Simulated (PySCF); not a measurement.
Gas-phase reaction: 2 Al(CH3)2Cl + 2 CH4 ⇌ Al2H6 + 2 CH3Cl + 2 C2H4

Method: PySCF energies plus ideal-gas RRHO corrections (1 bar). † marks an energy on the PBE0/def2-TZVP geometry and frequencies. MP2 freezes the core. All species are closed-shell singlets. B3LYP is the form with VWN-RPA correlation. Methyl groups turn as free rotors in Al(CH3)2Cl. Al(CH3)2Cl, Al2H6: computed as isolated molecules; such fragments, hydroxides, amides, oligomers or adducts are transient or little studied in the gas. MP2 isn't extrapolated to the basis-set limit; its ΔH°(298 K) is 733.3 kJ in def2-SVP and 742.8 kJ in def2-TZVPP. The harmonic model lacks anharmonicity and excited electronic states, which grow with temperature; levels with a mode under 35 cm⁻¹ are left out.

ΔH° and ΔS° at 298 K: B3LYP/def2-TZVP† 682 kJ, 118 J/K; BLYP/def2-TZVP† 656 kJ, 118 J/K; HF/def2-TZVP† 664 kJ, 118 J/K; MP2/def2-SVP† 733 kJ, 118 J/K.

With the heat capacities included, give log10 K (1 bar) at 600, 800, 1000, 1800, 2500 K from B3LYP/def2-TZVP†, BLYP/def2-TZVP†, HF/def2-TZVP†, MP2/def2-SVP†.


| T (K) | B3LYP/def2-TZVP† | BLYP/def2-TZVP† | HF/def2-TZVP† | MP2/def2-SVP† |
|---|---|---|---|---|
| 600 | -53.3 | -51.1 | -51.7 | -57.8 |
| 800 | -38.5 | -36.8 | -37.3 | -41.8 |
| 1000 | -29.5 | -28.2 | -28.6 | -32.2 |
| 1800 | -13.5 | -12.8 | -13.0 | -15.0 |
| 2500 | -7.9 | -7.3 | -7.5 | -8.9 |
